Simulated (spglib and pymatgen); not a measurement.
An unreduced description of a crystal follows.

```yaml
crystal:
  lattice:
    - [-12.32996, 0.00000, 0.00000]
    - [12.32996, -5.74116, 0.00000]
    - [12.32996, 5.74116, 7.10776]
  atoms:
    - { symbol: Ba, position: [0.75106, 0.70982, 0.32481] }
    - { symbol: Ba, position: [0.36492, 0.36680, 0.48179] }
    - { symbol: Ba, position: [0.55096, 0.70982, 0.82481] }
    - { symbol: Ba, position: [0.56502, 0.36680, 0.98179] }
    - { symbol: Co, position: [0.84565, 0.48090, 0.59589] }
    - { symbol: Co, position: [0.54069, 0.48090, 0.09589] }
    - { symbol: Co, position: [0.57529, 0.59572, 0.71071] }
    - { symbol: Co, position: [0.27033, 0.59572, 0.21071] }
    - { symbol: Ho, position: [0.68478, 0.18947, 0.30446] }
    - { symbol: Ho, position: [0.75437, 0.90727, 0.52226] }
    - { symbol: Ho, position: [0.33745, 0.90727, 0.02226] }
    - { symbol: Ho, position: [0.53584, 0.18947, 0.80446] }
    - { symbol: Ho, position: [0.36161, 0.16935, 0.28434] }
    - { symbol: Ho, position: [0.58014, 0.88715, 0.00214] }
    - { symbol: Ho, position: [0.77853, 0.16935, 0.78434] }
    - { symbol: Ho, position: [0.43120, 0.88715, 0.50214] }
    - { symbol: O, position: [0.56086, 0.67702, 0.04280] }
    - { symbol: O, position: [0.55512, 0.39960, 0.76380] }
    - { symbol: O, position: [0.11154, 0.67702, 0.54280] }
    - { symbol: O, position: [0.05354, 0.89802, 0.76380] }
    - { symbol: O, position: [0.28937, 0.86948, 0.73774] }
    - { symbol: O, position: [0.25786, 0.21200, 0.32699] }
    - { symbol: O, position: [0.15783, 0.86948, 0.23774] }
    - { symbol: O, position: [0.06244, 0.17860, 0.04280] }
    - { symbol: O, position: [0.50286, 0.89802, 0.26380] }
    - { symbol: O, position: [0.32007, 0.70060, 0.06886] }
    - { symbol: O, position: [0.45161, 0.70060, 0.56886] }
    - { symbol: O, position: [0.82661, 0.20714, 0.06886] }
    - { symbol: O, position: [0.95815, 0.20714, 0.56886] }
    - { symbol: O, position: [0.06310, 0.86462, 0.97961] }
    - { symbol: O, position: [0.61312, 0.17860, 0.54280] }
    - { symbol: O, position: [0.66437, 0.37602, 0.23774] }
    - { symbol: O, position: [0.85812, 0.86462, 0.47961] }
    - { symbol: O, position: [0.79591, 0.37602, 0.73774] }
    - { symbol: O, position: [0.05288, 0.21200, 0.82699] }
    - { symbol: O, position: [0.00444, 0.39960, 0.26380] }
```

Q: What is the symmetry of this crystal? Give space group, standard cell and sites.

A: Orthorhombic, point group mmm, Pearson symbol oP36; the primitive cell holds 36 atoms. Sites, in one of the equivalent choices of origin:

Space group Pnma (No. 62); a = 12.3300 Å, b = 5.7412 Å, c = 7.1078 Å, α = β = γ = 90.00°

| atom | site | symmetry | x | y | z |
|---|---|---|---|---|---|
| Ba | 4c | .m. | 0.1000 | 0.7500 | 0.0785 |
| Ho | 4c | .m. | 0.2915 | 0.2500 | 0.1190 |
| Ho | 4c | .m. | 0.0745 | 0.2500 | 0.4012 |
| Co | 4c | .m. | 0.1525 | 0.2500 | 0.8074 |
| O | 8d | 1 | 0.0658 | 0.0033 | 0.6656 |
| O | 8d | 1 | 0.2247 | 0.5008 | 0.3605 |
| O | 4c | .m. | 0.1025 | 0.2500 | 0.0763 |

Coordinates from mp-505037 of the Materials Project (computed, not measured). Worked out with spglib and pymatgen to 0.01 Å.
